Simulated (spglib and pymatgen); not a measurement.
```cif
data_H12Co4Zr4
_chemical_formula_sum 'Zr4 Co4 H12'
_space_group_name_H-M_alt 'Cmcm'
_space_group_IT_number 63
_space_group_name_Hall '-C 2c 2'
_cell_length_a 3.48199
_cell_length_b 10.46105
_cell_length_c 4.36913
_cell_angle_alpha 90.000
_cell_angle_beta 90.000
_cell_angle_gamma 90.000
loop_
_space_group_symop_operation_xyz
  'x, y, z'
  '-x, -y, -z'
  '-x, -y, z+1/2'
  'x, y, -z+1/2'
  'x, -y, -z'
  '-x, y, z'
  '-x, y, -z+1/2'
  'x, -y, z+1/2'
  'x+1/2, y+1/2, z'
  '-x+1/2, -y+1/2, -z'
  '-x+1/2, -y+1/2, z+1/2'
  'x+1/2, y+1/2, -z+1/2'
  'x+1/2, -y+1/2, -z'
  '-x+1/2, y+1/2, z'
  '-x+1/2, y+1/2, -z+1/2'
  'x+1/2, -y+1/2, z+1/2'
loop_
_atom_site_label
_atom_site_type_symbol
_atom_site_symmetry_multiplicity
_atom_site_Wyckoff_symbol
_atom_site_fract_x
_atom_site_fract_y
_atom_site_fract_z
_atom_site_occupancy
Zr1 Zr 4 c 0.00000 0.36780 0.25000 1
Co1 Co 4 c 0.00000 0.07577 0.25000 1
H1 H 4 c 0.00000 0.57447 0.25000 1
H2 H 8 f 0.00000 0.18858 0.50336 1
```

**Question.** Which lines does a powder of this crystal give with Ag Kα radiation (λ = 0.560885 Å)?

**Answer.** Simulated powder pattern, Ag Kα, λ = 0.560885 Å (kinematic, ideal powder, no thermal factors, no anomalous dispersion; the 30 strongest lines at most, above 1 %, up to 2θ = 30°):

```json
[
 {"2θ (°)": "6.15", "d (Å)": "5.231", "I/Imax (%)": "9.9", "hkl": "(020)"},
 {"2θ (°)": "9.60", "d (Å)": "3.353", "I/Imax (%)": "15", "hkl": "(021)"},
 {"2θ (°)": "12.22", "d (Å)": "2.635", "I/Imax (%)": "100", "hkl": "(111)"},
 {"2θ (°)": "12.31", "d (Å)": "2.615", "I/Imax (%)": "33", "hkl": "(040)"},
 {"2θ (°)": "13.07", "d (Å)": "2.464", "I/Imax (%)": "29", "hkl": "(130)"},
 {"2θ (°)": "14.36", "d (Å)": "2.244", "I/Imax (%)": "21", "hkl": "(041)"},
 {"2θ (°)": "14.75", "d (Å)": "2.185", "I/Imax (%)": "39", "hkl": "(002)"},
 {"2θ (°)": "15.02", "d (Å)": "2.146", "I/Imax (%)": "84", "hkl": "(131)"},
 {"2θ (°)": "18.54", "d (Å)": "1.741", "I/Imax (%)": "21", "hkl": "(200)"},
 {"2θ (°)": "19.26", "d (Å)": "1.677", "I/Imax (%)": "19", "hkl": "(042)"},
 {"2θ (°)": "19.46", "d (Å)": "1.659", "I/Imax (%)": "4.3", "hkl": "(151)"},
 {"2θ (°)": "19.76", "d (Å)": "1.635", "I/Imax (%)": "20", "hkl": "(132)"},
 {"2θ (°)": "19.95", "d (Å)": "1.619", "I/Imax (%)": "16", "hkl": "(061)"},
 {"2θ (°)": "20.91", "d (Å)": "1.545", "I/Imax (%)": "4.4", "hkl": "(221)"},
 {"2θ (°)": "22.32", "d (Å)": "1.449", "I/Imax (%)": "12", "hkl": "(240)"},
 {"2θ (°)": "23.53", "d (Å)": "1.376", "I/Imax (%)": "9.1", "hkl": "(241)"},
 {"2θ (°)": "23.57", "d (Å)": "1.373", "I/Imax (%)": "17", "hkl": "(170)"},
 {"2θ (°)": "23.77", "d (Å)": "1.362", "I/Imax (%)": "19", "hkl": "(202)"},
 {"2θ (°)": "24.30", "d (Å)": "1.333", "I/Imax (%)": "14", "hkl": "(113)"},
 {"2θ (°)": "24.72", "d (Å)": "1.310", "I/Imax (%)": "4.1", "hkl": "(171)"},
 {"2θ (°)": "25.47", "d (Å)": "1.272", "I/Imax (%)": "3.5", "hkl": "(043)"},
 {"2θ (°)": "25.85", "d (Å)": "1.254", "I/Imax (%)": "16", "hkl": "(133)"},
 {"2θ (°)": "25.87", "d (Å)": "1.253", "I/Imax (%)": "3.0", "hkl": "(081)"},
 {"2θ (°)": "26.86", "d (Å)": "1.208", "I/Imax (%)": "14", "hkl": "(242)"},
 {"2θ (°)": "27.36", "d (Å)": "1.186", "I/Imax (%)": "12", "hkl": "(261)"},
 {"2θ (°)": "27.92", "d (Å)": "1.163", "I/Imax (%)": "19", "hkl": "(172)"},
 {"2θ (°)": "29.06", "d (Å)": "1.118", "I/Imax (%)": "4.9", "hkl": "(063)"},
 {"2θ (°)": "29.13", "d (Å)": "1.115", "I/Imax (%)": "7.7", "hkl": "(311)"},
 {"2θ (°)": "29.51", "d (Å)": "1.101", "I/Imax (%)": "2.7", "hkl": "(330)"},
 {"2θ (°)": "29.75", "d (Å)": "1.092", "I/Imax (%)": "6.3", "hkl": "(004)+(223)"}
]
```

Structure: Materials Project mp-1188065, relaxed with DFT. (spglib and pymatgen; tolerance 0.01 Å.)
